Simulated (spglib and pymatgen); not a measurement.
An unreduced description of a crystal follows.

```xyz
10
Lattice="0.0000 -3.6046 5.0588 -3.1216 1.8023 5.0588 -3.1216 1.8023 -10.1177" Properties=species:S:1:pos:R:3 pbc="T T T"
Ba    -3.4208    -1.4511     0.5362
Ba    -3.4208    -1.4511     8.1207
Ce    -3.4208    -1.4511    -3.2598
O     -3.1119     0.3622    -1.9890
O     -3.7296     0.3402     5.5871
O     -5.1265     2.7816    -1.9890
O     -4.8176     0.9904     0.5284
O     -1.7151    -2.0793     5.5872
O     -2.0239    -0.2880     3.0699
Pb    -3.4208    -1.4511     4.3285
```

Task: Determine the space group and list the independent atoms.

Result: Trigonal, point group -3, Pearson symbol hR10; the primitive cell holds 10 atoms. Sites, in one of the equivalent choices of origin:

Space group R-3, hexagonal axes (No. 148); a = 6.243 Å, b = 6.243 Å, c = 15.177 Å, α = 90.00°, β = 90.00°, γ = 120.00°

| atom | site | symmetry | x | y | z |
|---|---|---|---|---|---|
| Ba | 6c | 3. | 0.0000 | 0.0000 | 0.2499 |
| Ce | 3b | -3. | 0.0000 | 0.0000 | 0.5000 |
| Pb | 3a | -3. | 0.0000 | 0.0000 | 0.0000 |
| O | 18f | 1 | 0.1162 | 0.3313 | 0.0829 |

Coordinates from mp-1228392 of the Materials Project (computed, not measured). Analysis: spglib and pymatgen, 0.01 Å.
